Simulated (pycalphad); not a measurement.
Freezing of Al-Li alloys with rising Li

All values are pycalphad results on the COST 507 light-alloy database (1999) (1 atm), not direct measurements. These are 1990s assessments: newer ones move some temperatures and phases. Phase fractions are per mole of atoms. Diffusion is slow at the low end, where real alloys seldom reach equilibrium.

Scheil-Gulliver runs (no diffusion in the solid, steps of 2 K) beside full equilibrium.

```json
[
 {"alloy": "Al-5.482Li (wt.%)", "liquidus (K)": "903", "Scheil, half solid (K)": "877", "Scheil, 80 % solid (K)": "at the invariant end", "Scheil, invariant end (K)": "869", "liquid left at that end": "0.43", "equilibrium solidus (K)": "869"},
 {"alloy": "Al-13.03Li (wt.%)", "liquidus (K)": "?", "Scheil, half solid (K)": "?", "Scheil, 80 % solid (K)": "at the invariant end", "Scheil, invariant end (K)": "869", "liquid left at that end": "?", "equilibrium solidus (K)": "869"},
 {"alloy": "Al-41.76Li (wt.%)", "liquidus (K)": "843", "Scheil, half solid (K)": "645", "Scheil, 80 % solid (K)": "at the invariant end", "Scheil, invariant end (K)": "448", "liquid left at that end": "0.34", "equilibrium solidus (K)": "448"}
]
```

### Question
Complete the blanks.

### Answer

- Al-13.03Li (wt.%), liquidus (K): 943
- Al-13.03Li (wt.%), Scheil, half solid (K): 876
- Al-13.03Li (wt.%), liquid left at that end: 0.48
